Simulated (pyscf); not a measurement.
Thermochemistry of product channels of alane (AlH₃) + methyl (CH₃•) on the doublet surface, in kcal/mol, from ωB97M-D3(BJ)/def2-TZVP energies (ideal gas, 1 atm, RRHO with modes under 100 cm⁻¹ raised to 100, one conformer, R ln 2 for rigid chiral ones). Single points on ωB97X-D3(BJ)/def2-SVP structures (PySCF, gas phase).

```
products                       ΔE  ΔH(298 K)  ΔG(298 K)  ΔG(900 K)
--------------------------  -----  ---------  ---------  ---------
AlH₂• + methane (CH₄)       -22.9      -18.9      -18.7      -17.2
H₃C–AlH₂ + H atom (H•)       +1.9       +1.7       +3.0       +4.4
[H₃C–AlH]• + hydrogen (H₂)  -16.5      -15.0      -14.8      -15.2
```

These are energies of the channels, which say nothing of barriers.
